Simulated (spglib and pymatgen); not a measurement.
This cell was written in a non-standard basis with a shifted origin.

```cif
data_NaNb2Se4
_chemical_formula_sum 'Na1 Nb2 Se4'
_space_group_name_H-M_alt 'P 1'
_space_group_IT_number 1
_cell_length_a 3.54521
_cell_length_b 6.14048
_cell_length_c 15.37695
_cell_angle_alpha 90.000
_cell_angle_beta 83.380
_cell_angle_gamma 30.000
loop_
_space_group_symop_operation_xyz
  'x, y, z'
loop_
_atom_site_label
_atom_site_type_symbol
_atom_site_fract_x
_atom_site_fract_y
_atom_site_fract_z
_atom_site_occupancy
Na1 Na 0.77957 0.62129 0.48440 1
Nb1 Nb 0.28119 0.70381 0.23359 1
Nb2 Nb 0.27671 0.87272 0.73583 1
Se1 Se 0.50033 0.42757 0.62402 1
Se2 Se 0.49725 0.92911 0.12556 1
Se3 Se 0.05751 0.14898 0.34543 1
Se4 Se 0.06081 0.64733 0.84378 1
```

**Question.** What is the symmetry of this crystal? Give space group, standard cell and sites.

**Answer.** Trigonal, point group 3m, Pearson symbol hP7; the primitive cell holds 7 atoms. Sites, in one of the equivalent choices of origin:

Space group P3m1 (No. 156); a = b = 3.5452 Å, c = 14.9627 Å, α = β = 90.00°, γ = 120.00°

```csv
atom,site,symmetry,x,y,z
Na,1a,3m.,0.0000,0.0000,0.0001
Nb,1b,3m.,0.3333,0.6667,0.2509
Nb,1a,3m.,0.0000,0.0000,0.7487
Se,1c,3m.,0.6667,0.3333,0.1391
Se,1c,3m.,0.6667,0.3333,0.8605
Se,1c,3m.,0.6667,0.3333,0.6408
Se,1c,3m.,0.6667,0.3333,0.3590
```

Coordinates from mp-1221396 of the Materials Project (computed, not measured). (spglib and pymatgen; tolerance 0.01 Å.)
